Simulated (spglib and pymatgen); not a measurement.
## InCuSeS: a form to analyse

Input:

```yaml
crystal:
  lattice:
    - [-2.85039, 2.86316, 5.73550]
    - [2.85039, -2.86316, 5.73550]
    - [2.85039, 2.86316, -5.73550]
  atoms:
    - { symbol: In, position: [0.38021, 0.63021, 0.75000] }
    - { symbol: In, position: [0.11979, 0.86979, 0.25000] }
    - { symbol: Cu, position: [0.88553, 0.13553, 0.75000] }
    - { symbol: Cu, position: [0.61447, 0.36447, 0.25000] }
    - { symbol: Se, position: [0.53383, 0.75000, 0.28383] }
    - { symbol: Se, position: [0.96617, 0.25000, 0.21617] }
    - { symbol: S, position: [0.25000, 0.02910, 0.77910] }
    - { symbol: S, position: [0.75000, 0.47090, 0.72090] }
```

What is the symmetry of this crystal? Give space group, standard cell and sites.

Orthorhombic, point group 222, Pearson symbol oI16; the primitive cell holds 8 atoms. Sites, in one of the equivalent choices of origin:

Space group I2₁2₁2₁ (No. 24); a = 5.701 Å, b = 5.726 Å, c = 11.471 Å, α = 90.00°, β = 90.00°, γ = 90.00°

| atom | site | symmetry | x | y | z |
|---|---|---|---|---|---|
| In | 4c | ..2 | 0.0000 | 0.2500 | 0.1302 |
| Cu | 4c | ..2 | 0.0000 | 0.2500 | 0.6355 |
| Se | 4b | .2. | 0.2500 | 0.5338 | 0.0000 |
| S | 4a | 2.. | 0.2791 | 0.0000 | 0.2500 |

Structure: Materials Project mp-1224400, relaxed with DFT. (spglib and pymatgen; tolerance 0.01 Å.)
